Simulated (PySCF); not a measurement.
C2H8AlNO2 (SMILES CC[O][Al]([NH2])[OH]), singlet, at a GFN2-xTB geometry (such geometries of metal compounds can be far from the true shape). Base run: HF/6-31G in PySCF.

Input for PySCF:
```python
from pyscf import gto, scf, solvent

mol = gto.Mole()
mol.atom = '''
    Al    0.217154    0.734018    0.541988
    O     1.238527    1.379436    1.664683
    H     1.996062    1.305663    2.226785
    O     0.465614   -0.813231   -0.001513
    C     0.193912   -1.940083   -0.771029
    C    -0.994867   -1.727999   -1.699350
    H     1.086428   -2.181465   -1.364127
    H    -0.010089   -2.783329   -0.097401
    H    -0.791100   -0.892232   -2.364923
    H    -1.179693   -2.622126   -2.289559
    H    -1.879010   -1.495592   -1.110106
    N    -1.113934    1.768371   -0.020588
    H    -1.259731    2.706023    0.313570
    H    -1.815740    1.521089   -0.699056
'''
mol.basis = '6-31g'
mol.charge = 0
mol.spin = 0
mol.verbose = 4
mol.build()

mf = scf.RHF(mol)
mf.kernel()
```

Each row names what was changed in the base input (with any setting that the change needs).

```json
[
 {"change": "base", "ΔE vs base (kcal/mol)": "0.000", "dipole (D)": "1.16", "HOMO-LUMO gap (eV)": "13.90"},
 {"change": "model = IEF-PCM; solvent = tetrahydrofuran; lebedev_order = 41", "ΔE vs base (kcal/mol)": "-7.48", "dipole (D)": "1.34", "HOMO-LUMO gap (eV)": "13.97"},
 {"change": "model = IEF-PCM; solvent = tetrahydrofuran; vdw_scale = 1.0", "ΔE vs base (kcal/mol)": "-17.56", "dipole (D)": "1.41", "HOMO-LUMO gap (eV)": "14.14"},
 {"change": "model = ddCOSMO; solvent = tetrahydrofuran", "ΔE vs base (kcal/mol)": "-4.95", "dipole (D)": "1.36", "HOMO-LUMO gap (eV)": "13.93"},
 {"change": "model = IEF-PCM; solvent = dimethylsulfoxide", "ΔE vs base (kcal/mol)": "-9.03", "dipole (D)": "1.39", "HOMO-LUMO gap (eV)": "13.98"},
 {"change": "model = IEF-PCM; solvent = tetrahydrofuran", "ΔE vs base (kcal/mol)": "-7.44", "dipole (D)": "1.34", "HOMO-LUMO gap (eV)": "13.97"},
 {"change": "model = IEF-PCM; solvent = tetrahydrofuran; vdw_scale = 1.4", "ΔE vs base (kcal/mol)": "-3.48", "dipole (D)": "1.29", "HOMO-LUMO gap (eV)": "13.90"},
 {"change": "model = IEF-PCM; solvent = water", "ΔE vs base (kcal/mol)": "-9.16", "dipole (D)": "1.39", "HOMO-LUMO gap (eV)": "13.98"},
 {"change": "model = IEF-PCM; solvent = n-hexane", "ΔE vs base (kcal/mol)": "-3.27", "dipole (D)": "1.24", "HOMO-LUMO gap (eV)": "13.93"},
 {"change": "model = IEF-PCM; solvent = tetrahydrofuran; vdw_scale = 1.1", "ΔE vs base (kcal/mol)": "-11.29", "dipole (D)": "1.37", "HOMO-LUMO gap (eV)": "14.04"},
 {"change": "model = IEF-PCM; solvent = tetrahydrofuran; r_probe = 0.5", "ΔE vs base (kcal/mol)": "-2.14", "dipole (D)": "1.27", "HOMO-LUMO gap (eV)": "13.90"},
 {"change": "model = IEF-PCM; solvent = 2-propanol", "ΔE vs base (kcal/mol)": "-8.58", "dipole (D)": "1.38", "HOMO-LUMO gap (eV)": "13.98"}
]
```

The base is the gas phase, so ΔE is the electrostatic part of solvation at a fixed geometry, without cavity and dispersion terms.
